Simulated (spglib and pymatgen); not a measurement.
Ba$_{2}$ScOsO$_{6}$: a form to analyse

```cif
data_Ba8O24Os4Sc4
_chemical_formula_sum 'Ba8 Sc4 Os4 O24'
_space_group_name_H-M_alt 'Fm-3m'
_space_group_IT_number 225
_space_group_name_Hall '-F 4 2 3'
_cell_length_a 8.19852
_cell_length_b 8.19852
_cell_length_c 8.19852
_cell_angle_alpha 90.000
_cell_angle_beta 90.000
_cell_angle_gamma 90.000
loop_
_atom_site_label
_atom_site_type_symbol
_atom_site_symmetry_multiplicity
_atom_site_Wyckoff_symbol
_atom_site_fract_x
_atom_site_fract_y
_atom_site_fract_z
_atom_site_occupancy
Ba1 Ba 8 c 0.25000 0.25000 0.25000 1
Sc1 Sc 4 b 0.50000 0.50000 0.50000 1
Os1 Os 4 a 0.00000 0.00000 0.00000 1
O1 O 24 e 0.00000 0.00000 0.24205 1
```

**Question.** Which lines does a powder of this crystal give with neutron radiation (λ = 1.5401 Å)?

**Answer.** Simulated powder pattern, neutron, λ = 1.5401 Å (kinematic, ideal powder, no thermal factors, coherent scattering alone; the 30 strongest lines at most, above 1 %, up to 2θ = 90°):

| 2θ (°) | d (Å) | I/Imax (%) | hkl |
|---|---|---|---|
| 21.65 | 4.099 | 46 | (200) |
| 30.81 | 2.899 | 36 | (220) |
| 37.98 | 2.367 | 17 | (222) |
| 44.14 | 2.050 | 92 | (400) |
| 48.34 | 1.881 | 1.4 | (331) |
| 49.68 | 1.833 | 39 | (420) |
| 54.79 | 1.674 | 26 | (422) |
| 58.43 | 1.578 | 1.1 | (333)+(511) |
| 64.19 | 1.449 | 100 | (440) |
| 68.60 | 1.366 | 29 | (442)+(600) |
| 72.89 | 1.296 | 18 | (620) |
| 77.08 | 1.236 | 16 | (622) |
| 81.19 | 1.183 | 49 | (444) |
| 84.25 | 1.148 | 1.3 | (551)+(711) |
| 85.27 | 1.137 | 19 | (640) |
| 89.32 | 1.096 | 29 | (642) |

Structure: Materials Project mp-1205674, relaxed with DFT. (spglib and pymatgen; tolerance 0.01 Å.)
